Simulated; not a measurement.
**The 1T-SbTeBr bilayer (AA) between two gates**

How does the 1T-SbTeBr bilayer (AA) take up charge from its gate?

Method: plane-wave DFT, PBE-D3(BJ), built-in PAW.

This is a report of a sequence of runs, with most program output left out.

### Step 1. Set-up

The cell holds 6 atoms: 2 Br, 2 Sb and 2 Te. Cell: a = 4.197 Å, b = 4.197 Å, c = 49.574 Å, α = 90.0°, β = 90.0°, γ = 120.0°. Regions: layer 1: 1T-SbTeBr, 3 atoms (1 Br, 1 Sb and 1 Te); layer 2: 1T-SbTeBr, 3 atoms (1 Br, 1 Sb and 1 Te). Vacuum lies along c.

### Step 2. Relaxation

The starting cell is a guess, so the in-plane lattice and the atoms are relaxed first, with the slab cut off from its images along the normal.

Input file input.yaml:

```yaml
crystal:
  lattice:
    - [4.1965, 0.0, 0.0]
    - [-2.09825, 3.634275607, 0.0]
    - [0.0, 0.0, 49.5740008036]
  atoms:
    - { symbol: Br, position: [0.6666666667, 0.3333333333, 0.4064630587] }
    - { symbol: Sb, position: [0.0, 0.0, 0.4349209395] }
    - { symbol: Te, position: [0.3333333333, 0.6666666667, 0.467220721] }
    - { symbol: Br, position: [0.6666666667, 0.3333333333, 0.532779279] }
    - { symbol: Sb, position: [0.0, 0.0, 0.5612371598] }
    - { symbol: Te, position: [0.3333333333, 0.6666666667, 0.5935369413] }
  periodic: [true, true, false]
kpoints:
  mp_grid: { grid: [12, 12, 1] }
hamiltonian:
  xc: pbe
  dispersion: d3bj
scf:
  occupations: { method: fermi_dirac, width: 0.05 }
  convergence: { dr2_threshold: 1.0e-09 }
relax:
  f_tol: 0.004
  max_steps: 90
  cell: {}
output:
  write_potential: true
  write_density: true
  volumetric_format: npy
```

The run is started by

```sh
$ dft run input.yaml --threads 4 --pin off --max-ram 12288MiB --backend cpu --events-out ev --progress --plain --runs-dir out
```

Elapsed: 4.1 min, on 4 threads of Arm Neoverse N1, shared host; peak memory 1.5 GiB; 16 min of CPU time.

The steps of the relaxation:

```csv
step,energy less that of the first step (eV),largest force component (eV/Å),volume (Å³)
1,0.0000,1.7632,756.06
2,-0.7032,0.5007,766.61
3,-0.7754,0.1328,756.78
4,-0.7813,0.0240,749.69
5,-0.7816,0.0205,747.94
6,-0.7818,0.0009,746.62
7*,-0.7814,0.0009,746.62
```

Relaxation steps marked * repeat the geometry before them on a plane-wave basis chosen anew for their cell, so energy and pressure can jump there.

The run keeps the 6 symmetry operations that it works with, so distortions that break them were not tested.

```csv
cell as run,before,after,change
a (Å),4.197,4.170,-0.6 %
b (Å),4.197,4.170,-0.6 %
```

The atoms that moved most (Å, along periodic axes as changes of fractional coordinates times the final cell, across vacuum about the mean position):

```csv
atom,dx,dy,dz,length
Br1,0.000,0.000,-0.450,0.450
Te6,0.000,0.000,0.362,0.362
Sb5,0.000,0.000,0.227,0.227
Br4,0.000,0.000,-0.169,0.169
Te3,0.000,0.000,0.083,0.083
Sb2,0.000,0.000,-0.054,0.054
```

The relaxed structure:

```xyz
6
Lattice="4.1702 0.0000 0.0000 -2.0851 3.6115 0.0000 0.0000 0.0000 49.5740" Properties=species:S:1:pos:R:3
Br    2.0851    1.2038   19.6996
Sb    0.0000    0.0000   21.5071
Te    0.0000    2.4077   23.2454
Br    2.0851    1.2038   26.2434
Sb    0.0000    0.0000   28.0500
Te    0.0000    2.4077   29.7861
```

The lattice constant a goes from 4.197 to 4.170 Å.

### Step 3. Gated layer, added electrons 0, start network

The slab is cut off from its images along the normal. A charged sheet stands for each gate, the layer takes the opposite charge, and a barrier ahead of the sheet keeps electrons from leaking to it. The uncharged case sets the zero; a dense mesh is needed because few carriers fill a small part of the zone.

The cell differs from the one that the last finished run ended in (c 49.574 → 49.386 Å).

Input file input.yaml:

```yaml
crystal:
  lattice:
    - [4.1702069506, 0.0, 0.0]
    - [-2.0851034753, 3.6115051583, 0.0]
    - [0.0, 0.0, 49.3864249758]
  atoms:
    - { symbol: Br, position: [0.6666666667, 0.3333333333, 0.3978826167] }
    - { symbol: Sb, position: [0.0, 0.0, 0.434481916] }
    - { symbol: Te, position: [0.3333333333, 0.6666666667, 0.4696783787] }
    - { symbol: Br, position: [0.6666666667, 0.3333333333, 0.5303840064] }
    - { symbol: Sb, position: [0.0, 0.0, 0.5669645731] }
    - { symbol: Te, position: [0.3333333333, 0.6666666667, 0.6021173833] }
  periodic: [true, true, false]
  symmetry: { detect: true }
kpoints:
  mp_grid: { grid: [30, 30, 1] }
  band_path:
    path: [[0, 0, 0], [0.5, 0, 0], [0.33333333, 0.33333333, 0], [0, 0, 0]]
    npoints: 16
hamiltonian:
  xc: pbe
  dispersion: d3bj
scf:
  occupations: { method: fermi_dirac, width: 0.05 }
  convergence: { dr2_threshold: 1.0e-10 }
output:
  forces: true
  eigenvalues: true
  dos: { projected: true, e_range: [-3, 3], de: 0.01 }
  write_potential: true
  write_density: true
  volumetric_format: npy
  elf: true
external_charges:
  - { charge: 0, barrier: 10, axis: 3, height: 33.236, sigma: 0.25 }
  - { charge: 0, barrier: 10, axis: 3, height: 16.15, sigma: 0.25 }
```

It took 5.2 min on 4 threads; peak memory 2.6 GiB; 21 min of CPU time.

This step gave:

| Item | Value |
| --- | --- |
| gap along the path | 0.6474 eV |
| smallest direct gap along the path | 0.8988 eV |
| gap, the smaller of path and mesh | 0.6454 eV |
| potential beyond the upper barrier and gate, less the barrier, from the Fermi level | 3.960 eV |

Running mean over a fixed 2.6 Å (it still follows the layers) of the planar mean; beyond a gate it holds the 10 eV model barrier. Electron's electrostatic potential energy less the Fermi level against z:

```csv
z (Å),electron's electrostatic potential energy less the Fermi level (eV)
4,15.8
5,15.8
6,15.8
7,15.8
8,15.8
9,15.8
10,15.8
11,15.8
12,15.8
13,15.8
14,15.8
15,15.0
16,11.4
17,7.48
18,4.35
19,0.238
20,-2.82
21,-3.94
22,-3.22
23,-1.49
24,1.41
25,0.0846
26,-2.00
27,-4.91
28,-4.44
29,-3.47
30,-0.864
31,1.74
32,4.05
33,8.03
34,11.9
35,13.9
36,14.0
37,14.0
38,14.0
39,14.0
40,14.0
41,14.0
42,14.0
43,14.0
44,14.0
45,14.0
```

The density of states has structure finer than the step of the table below, so its rows give means over 0.2 eV, whole bins alone (the curve runs from -3 to 2.23 eV). Peaks (eV: height): -2.97: 17.3, -2.80: 12.5, -2.14: 22.4, -1.90: 12.4, -1.63: 10.4, 1.63: 11.0, 2.07: 11.4.

The density of states by energy, zero at the Fermi level of the run, which the smearing sets inside the gap; means over each step:

energy (eV), density of states (states/eV a cell) and a bar:
```
     -2.8        6.9 #########################
     -2.6        4.9 ##################
     -2.4        4.1 ###############
     -2.2        5.6 ####################
     -2.0        5.0 ##################
     -1.8        8.0 #############################
     -1.6        7.5 ###########################
     -1.4        3.3 ############
     -1.2        3.6 #############
     -1.0        2.2 ########
     -0.8        3.1 ###########
     -0.6        1.9 #######
     -0.4        1.7 ######
     -0.2        0.0 
      0.0        0.0 
      0.2        0.0 
      0.4        0.2 #
      0.6        1.0 ####
      0.8        1.8 ######
      1.0        3.6 #############
      1.2        4.9 ##################
      1.4        2.6 ##########
      1.6        5.6 ####################
      1.8        6.3 ######################
      2.0        8.3 ##############################
```

Projected DOS per atom over height of the atomic layer and energy from the Fermi level. Layers: Br Sb Te Br Sb Te from below.

Ten even steps from '0' (0.00 states/eV) to '9' (2.60 states/eV), each cell a mean:
```
163185
163174
041185
010042
000194
000162
000031
000000
000000
000000
000000
223000
313000
324000
214101
304213
819324
707214
604214
410315
511517
621819
```
Columns: height of the atomic layer (Å) from 19.6 to 29.7 (not evenly spaced); rows upwards: energy from the Fermi level (eV) from -2.98 to 2.22.

Electronic bands along the path, in eV, zero at the Fermi level of the run, which the smearing sets inside the gap:

```csv
point,band 35,band 36,band 37,band 38,band 39,band 40,band 41,band 42
Γ,-1.78,-1.04,-1.04,-0.66,0.24,0.93,0.93,1.08
halfway,-1.87,-1.58,-1.36,-0.67,0.68,1.58,1.67,2.01
M,-2.39,-1.91,-1.60,-1.32,0.93,1.81,1.84,1.88
halfway,-2.14,-1.97,-1.63,-0.98,1.39,1.69,2.04,2.45
K,-2.12,-1.84,-1.79,-0.86,1.18,2.14,2.32,2.34
halfway,-1.90,-1.67,-1.38,-0.54,1.15,1.38,2.04,2.08
Γ,-1.78,-1.04,-1.04,-0.66,0.24,0.93,0.93,1.08
```

ELF in the ca plane at fractional y = 0.000, with atoms of Sb within 0.2 Å of it. It is the smooth field of the valence electrons, not physical close to the nuclei.

Values, 6 rows by 16 columns, each cell a mean:
```
0.00 0.00 0.00 0.00 0.02 0.11 0.36 0.14 0.30 0.11 0.02 0.03 0.28 0.23 0.24 0.22
0.00 0.00 0.00 0.03 0.23 0.36 0.29 0.37 0.47 0.46 0.09 0.26 0.30 0.34 0.41 0.49
0.00 0.00 0.00 0.09 0.52 0.74 0.32 0.19 0.56 0.64 0.19 0.55 0.62 0.14 0.37 0.61
0.00 0.00 0.00 0.07 0.47 0.68 0.29 0.24 0.55 0.63 0.17 0.51 0.55 0.18 0.39 0.61
0.00 0.00 0.00 0.01 0.13 0.23 0.33 0.35 0.41 0.34 0.06 0.16 0.24 0.36 0.38 0.40
0.00 0.00 0.00 0.00 0.01 0.11 0.35 0.07 0.27 0.08 0.01 0.02 0.31 0.16 0.19 0.19
```
Columns run along c (16.0 Å, from fractional 0.29 to 0.61 of the cell), rows up along a (4.2 Å). Atoms in or near the plane, at fractional coordinates: Sb at (0.43, 0.00), Sb at (0.57, 0.00).

Valence density in the ca plane at fractional y = 0.000, with atoms of Sb within 0.2 Å of it. It is the smooth field of the valence electrons, not physical close to the nuclei.

Values in units of 1e0 e/Å³, 6 rows by 16 columns, each cell a mean:
```
0.0 0.0 0.0 0.0 0.0 0.0 0.0 0.1 2.2 4.9 0.2 0.0 0.0 0.0 0.3 5.7
0.0 0.0 0.0 0.0 0.0 0.0 0.0 0.1 0.3 0.4 0.2 0.1 0.0 0.1 0.1 0.4
0.0 0.0 0.0 0.0 0.0 0.0 0.1 0.2 0.1 0.1 0.2 0.2 0.1 0.2 0.2 0.1
0.0 0.0 0.0 0.0 0.0 0.0 0.1 0.2 0.1 0.1 0.2 0.2 0.1 0.2 0.2 0.1
0.0 0.0 0.0 0.0 0.0 0.0 0.0 0.1 0.4 0.7 0.2 0.1 0.0 0.1 0.2 0.8
0.0 0.0 0.0 0.0 0.0 0.0 0.0 0.1 3.4 8.0 0.2 0.0 0.0 0.0 0.4 9.3
```
Columns run along c (16.0 Å, from fractional 0.25 to 0.58 of the cell), rows up along a (4.2 Å). Atoms in or near the plane, at fractional coordinates: Sb at (0.43, 0.00), Sb at (0.57, 0.00).

Electrostatic potential energy in the ca plane at fractional y = 0.000, with atoms of Sb within 0.2 Å of it. With pseudopotentials it is smooth inside the atoms' cores, unlike the true potential.

Values in eV, 6 rows by 16 columns, each cell a mean:
```
 11  11  11   9   1   1   0  -3 -25 -30  -8  -1   0  -1 -11 -32
 11  11  11   9   1   1   0  -2  -9 -13  -5  -2  -1  -2  -4 -14
 11  11  11   9   1   1  -1  -3  -2  -3  -7  -5  -1  -3  -3  -3
 11  11  11   9   1   1  -1  -3  -3  -4  -6  -4  -1  -3  -3  -4
 11  11  11   9   1   1   0  -2 -14 -19  -5  -2  -1  -1  -6 -21
 11  11  11   9   1   1   0  -3 -27 -31  -9  -1   0  -1 -13 -32
```
Columns run along c (16.0 Å, from fractional 0.25 to 0.58 of the cell; values clipped at the 3rd and 97th percentile), rows up along a (4.2 Å). Atoms in or near the plane, at fractional coordinates: Sb at (0.43, 0.00), Sb at (0.57, 0.00).

The gap, the smaller of path and mesh, is 0.645 eV.

### Step 4. Gated layer, added electrons 3×10¹³ per cm²

input.yaml, as its differences from that of step 3:

```diff
@@ -14,2 +14,3 @@
   symmetry: { detect: true }
+total_charge: -0.045182
 kpoints:
@@ -28,3 +29,2 @@
   eigenvalues: true
-  dos: { projected: true, e_range: [-3, 3], de: 0.01 }
   write_potential: true
@@ -32,5 +32,6 @@
   volumetric_format: npy
-  elf: true
 external_charges:
   - { charge: 0, barrier: 10, axis: 3, height: 33.236, sigma: 0.25 }
+  - { charge: 0.022591, axis: 3, height: 34.736, sigma: 0.5 }
   - { charge: 0, barrier: 10, axis: 3, height: 16.15, sigma: 0.25 }
+  - { charge: 0.022591, axis: 3, height: 14.65, sigma: 0.5 }
```

It took 5.5 min on 4 threads; peak memory 2.6 GiB; 22 min of CPU time.

This step gave:

```yaml
energy_at_zero_smearing: -32499.4060 eV
potential_beyond_the_upper_barrier_and_gate_less_the_barrier_from_the_fermi_level: 2.478 eV
```

The electronic bands at the labelled points (eV, zero at the Fermi level):

```csv
point,band 35,band 36,band 37,band 38,band 39,band 40,band 41,band 42
Γ,-2.31,-1.69,-1.69,-1.27,-0.24,0.43,0.47,0.47
halfway,-2.51,-2.08,-2.01,-1.32,0.19,1.03,1.11,1.52
M,-2.91,-2.55,-2.26,-1.96,0.44,1.23,1.29,1.36
halfway,-2.75,-2.59,-2.19,-1.64,0.90,1.19,1.53,1.83
K,-2.78,-2.43,-2.33,-1.52,0.68,1.64,1.69,1.85
halfway,-2.54,-2.32,-1.87,-1.19,0.67,0.88,1.43,1.53
Γ,-2.31,-1.69,-1.69,-1.27,-0.24,0.43,0.47,0.47
```

Force by atom:

```csv
atom,x (eV/Å),y (eV/Å),z (eV/Å),size
Br1,0.0000,0.0000,-0.0472,0.0472
Sb2,0.0000,0.0000,0.0626,0.0626
Te3,0.0000,0.0000,-0.0135,0.0135
Br4,0.0000,0.0000,0.0001,0.0001
Sb5,0.0000,0.0000,0.0613,0.0613
Te6,0.0000,0.0000,-0.0754,0.0754
```

Against the uncharged case this takes +1.63 V.

### Step 5. Gated layer, added electrons -3×10¹³ per cm²

input.yaml, as its differences from that of step 4:

```diff
@@ -14,3 +14,3 @@
   symmetry: { detect: true }
-total_charge: -0.045182
+total_charge: 0.045182
 kpoints:
@@ -34,4 +34,4 @@
   - { charge: 0, barrier: 10, axis: 3, height: 33.236, sigma: 0.25 }
-  - { charge: 0.022591, axis: 3, height: 34.736, sigma: 0.5 }
+  - { charge: -0.022591, axis: 3, height: 34.736, sigma: 0.5 }
   - { charge: 0, barrier: 10, axis: 3, height: 16.15, sigma: 0.25 }
-  - { charge: 0.022591, axis: 3, height: 14.65, sigma: 0.5 }
+  - { charge: -0.022591, axis: 3, height: 14.65, sigma: 0.5 }
```

It took 5.3 min on 4 threads; peak memory 2.6 GiB; 21 min of CPU time.

Against the uncharged case this takes -1.49 V.

### Step 6. Gated layer, added electrons 8×10¹³ per cm²

input.yaml, as its differences from that of step 5:

```diff
@@ -14,3 +14,3 @@
   symmetry: { detect: true }
-total_charge: 0.045182
+total_charge: -0.120486
 kpoints:
@@ -34,4 +34,4 @@
   - { charge: 0, barrier: 10, axis: 3, height: 33.236, sigma: 0.25 }
-  - { charge: -0.022591, axis: 3, height: 34.736, sigma: 0.5 }
+  - { charge: 0.060243, axis: 3, height: 34.736, sigma: 0.5 }
   - { charge: 0, barrier: 10, axis: 3, height: 16.15, sigma: 0.25 }
-  - { charge: -0.022591, axis: 3, height: 14.65, sigma: 0.5 }
+  - { charge: 0.060243, axis: 3, height: 14.65, sigma: 0.5 }
```

It took 5 min on 4 threads; peak memory 2.6 GiB; 20 min of CPU time.

The electronic bands at the labelled points (eV, zero at the Fermi level):

```csv
point,band 35,band 36,band 37,band 38,band 39,band 40,band 41,band 42
Γ,-2.41,-2.02,-2.02,-1.56,-0.36,0.10,0.39,0.39
halfway,-2.79,-2.36,-2.21,-1.65,0.05,0.71,1.02,1.40
M,-3.07,-2.84,-2.61,-2.28,0.32,0.90,1.12,1.25
halfway,-3.08,-2.89,-2.36,-2.00,0.78,1.04,1.36,1.54
K,-3.13,-2.74,-2.46,-1.85,0.53,1.37,1.48,1.73
halfway,-2.87,-2.63,-1.98,-1.55,0.56,0.73,1.10,1.32
Γ,-2.41,-2.02,-2.02,-1.56,-0.36,0.10,0.39,0.39
```

Against the uncharged case this takes +3.61 V.

### Step 7. Gated layer, added electrons -8×10¹³ per cm²

input.yaml, as its differences from that of step 6:

```diff
@@ -14,3 +14,3 @@
   symmetry: { detect: true }
-total_charge: -0.120486
+total_charge: 0.120486
 kpoints:
@@ -34,4 +34,4 @@
   - { charge: 0, barrier: 10, axis: 3, height: 33.236, sigma: 0.25 }
-  - { charge: 0.060243, axis: 3, height: 34.736, sigma: 0.5 }
+  - { charge: -0.060243, axis: 3, height: 34.736, sigma: 0.5 }
   - { charge: 0, barrier: 10, axis: 3, height: 16.15, sigma: 0.25 }
-  - { charge: 0.060243, axis: 3, height: 14.65, sigma: 0.5 }
+  - { charge: -0.060243, axis: 3, height: 14.65, sigma: 0.5 }
```

Elapsed: 5.7 min, on 4 threads; peak memory 2.6 GiB.

Against the uncharged case this takes -3.48 V.

### Step 8. Gated layer, added electrons 15×10¹³ per cm²

input.yaml, the sections that differ from step 7:

```yaml
total_charge: -0.22591
output:
  forces: true
  eigenvalues: true
  dos: { projected: true, e_range: [-3, 3], de: 0.01 }
  write_potential: true
  write_density: true
  volumetric_format: npy
  elf: true
external_charges:
  - { charge: 0, barrier: 10, axis: 3, height: 33.236, sigma: 0.25 }
  - { charge: 0.112955, axis: 3, height: 34.736, sigma: 0.5 }
  - { charge: 0, barrier: 10, axis: 3, height: 16.15, sigma: 0.25 }
  - { charge: 0.112955, axis: 3, height: 14.65, sigma: 0.5 }
# crystal, kpoints, hamiltonian, scf: as in step 7
```

It took 4.9 min on 4 threads; peak memory 2.6 GiB; 20 min of CPU time.

Running mean over a fixed 2.6 Å (it still follows the layers) of the planar mean; beyond a gate it holds the 10 eV model barrier. The electron's electrostatic potential energy less the Fermi level by z:

```csv
z (Å),electron's electrostatic potential energy less the Fermi level (eV)
4,9.02
6,9.02
8,9.02
10,9.02
12,9.02
14,9.19
16,6.45
18,1.89
20,-4.15
22,-4.38
24,0.369
26,-2.66
28,-4.96
30,-1.49
32,2.12
34,7.55
36,8.52
38,8.48
40,8.48
42,8.48
44,8.48
```

Against the uncharged case this takes +6.12 V.

### Step 9. Gated layer, added electrons -15×10¹³ per cm²

input.yaml, as its differences from that of step 8:

```diff
@@ -14,3 +14,3 @@
   symmetry: { detect: true }
-total_charge: -0.22591
+total_charge: 0.22591
 kpoints:
@@ -36,4 +36,4 @@
   - { charge: 0, barrier: 10, axis: 3, height: 33.236, sigma: 0.25 }
-  - { charge: 0.112955, axis: 3, height: 34.736, sigma: 0.5 }
+  - { charge: -0.112955, axis: 3, height: 34.736, sigma: 0.5 }
   - { charge: 0, barrier: 10, axis: 3, height: 16.15, sigma: 0.25 }
-  - { charge: 0.112955, axis: 3, height: 14.65, sigma: 0.5 }
+  - { charge: -0.112955, axis: 3, height: 14.65, sigma: 0.5 }
```

The job ended after 5.4 min (4 threads; peak memory 2.6 GiB).

Against the uncharged case this takes -6.17 V.

### Step 10. The series together

This step: plane-wave DFT, PBE-D3(BJ), built-in PAW; charging by gates.

The potential behind each gate is read from every run and counted from the uncharged case.

Voltage on the gate against the layer's Fermi level, from the uncharged case, mean of the two gates. Table of gate voltage by added electrons:

```csv
added electrons (10¹³ per cm²),gate voltage (V)
-15.0,-6.17
-8.0,-3.48
-3.0,-1.49
0.0,0
3.0,1.63
8.0,3.61
15.0,6.12
```

Charge step over voltage step between neighbouring densities. Total capacitance against added electrons:

```csv
added electrons (10¹³ per cm²),total capacitance (µF/cm²)
-11.50,4.17
-5.50,4.04
-1.50,3.22
1.50,2.94
5.50,4.06
11.50,4.46
```

By hand: 10¹³ electrons per cm² are 0.001 e/Å², which by Gauss's law end a field of 0.181 V/Å. At 15×10¹³ holes per cm², shared by two gates, the field towards a gate is 1.357 V/Å, which over the 5 Å from the outer atoms would drop 6.79 V; the run needs 6.17 V.

### Step 11. Relaxing the charged layer, added electrons -15×10¹³ per cm²

This step: plane-wave DFT, PBE-D3(BJ), built-in PAW.

The charge changes the bonds and the gates pull on the outer atoms, so the atoms are relaxed, with one height held.

input.yaml, the sections that differ from step 9:

```yaml
kpoints:
  mp_grid: { grid: [18, 18, 1] }
scf:
  occupations: { method: fermi_dirac, width: 0.05 }
  convergence: { dr2_threshold: 1.0e-09 }
relax:
  f_tol: 0.003
  max_steps: 50
  constraints: [{ site: 3, fix: z }]
output:
  write_potential: true
  write_density: true
  volumetric_format: npy
# crystal, total_charge, hamiltonian, external_charges: as in step 9
```

Run time: 5.5 min. Hardware: 4 threads; peak memory 1.8 GiB.

Relaxation path:

```csv
step,energy less that of the first step (eV),largest force component (eV/Å)
1,0.0000,0.2472
2,-0.0097,0.0462
3,-0.0103,0.0232
4,-0.0104,0.0037
5,-0.0104,0.0007
```

Forces are held to the 6 operations that the run works with; a distortion that breaks them can't arise in this run.

The atoms that moved most (Å):

```csv
atom,dx,dy,dz,length
Sb2,0.000,0.000,-0.092,0.092
Te3,0.000,0.000,-0.087,0.087
Br1,0.000,0.000,-0.083,0.083
Sb5,0.000,0.000,0.067,0.067
Te6,0.000,0.000,0.066,0.066
```

Final coordinates:

```xyz
6
Lattice="4.1702 0.0000 0.0000 -2.0851 3.6115 0.0000 0.0000 0.0000 49.3864" Properties=species:S:1:pos:R:3
Br    2.0851    1.2038   19.5666
Sb    0.0000    0.0000   21.3652
Te    0.0000    2.4077   23.1085
Br    2.0851    1.2038   26.1938
Sb    0.0000    0.0000   28.0673
Te    0.0000    2.4077   29.8028
```

This step gave:

* energy at zero smearing: -32497.4368 eV
* potential beyond the upper barrier and gate, less the barrier, from the Fermi level: 10.08 eV

The relaxation took 5 steps and lowered the energy by 0.010 eV; the largest force on the free atoms ends at 6.7e-4 eV/Å.

[end of part 1 of 2]

[Logs are printed without paths, hosts, clocks, repeated set-up lines and the standing remarks that a program may print on its own settings, such as how far it seeks lower states.]

[Hosts, paths, dates, database ids (printed as entryN), source tags and the programs' standing remarks are cut or masked in the printed files.]

[Maps of the electrostatic potential energy from the program leave out the sawtooth potential of an applied field or a dipole correction, so their vacuum need not be flat; planar profiles and work functions include it.]
